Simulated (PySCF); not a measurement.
Gas-phase reaction: 3 GaH + NH3 + N2 = 3 GaNH2

Computed with PySCF (xtb for GFN2) and rigid-rotor harmonic-oscillator thermochemistry at 1 bar. † marks an energy on the PBE0/def2-TZVP geometry and frequencies; other levels use their own. MP2 and CCSD(T) freeze the core. 6-31G* has spherical d functions here. All species are closed-shell singlets. B3LYP is the form with VWN-RPA correlation. Ga: all electrons, no relativistic terms. GaH, GaNH2: computed as isolated molecules; such fragments, hydroxides, amides, oligomers or adducts are transient or little studied in the gas. MP2 isn't extrapolated to the basis-set limit. CCSD(T) isn't extrapolated to the basis-set limit.

| level | ΔH°(298 K), kJ |
|---|---|
| B3LYP/6-31G* | -275 |
| B3LYP/def2-TZVP† | -297 |
| BLYP/def2-TZVP† | -283 |
| CCSD(T)/def2-TZVPP† | [?] |
| GFN2-xTB | -497 |
| HF/6-31G* | -172 |
| HF/def2-TZVP† | -206 |
| MP2/def2-SVP† | [?] |
| PBE/def2-SVP | -339 |
| ωB97M-V/def2-TZVP† | [?] |
| ωB97X-V/def2-TZVP† | [?] |

Q: Fill in the missing entries.

A: 
- CCSD(T)/def2-TZVPP†, ΔH°(298 K), kJ: -300
- MP2/def2-SVP†, ΔH°(298 K), kJ: -285
- ωB97M-V/def2-TZVP†, ΔH°(298 K), kJ: -309
- ωB97X-V/def2-TZVP†, ΔH°(298 K), kJ: -310
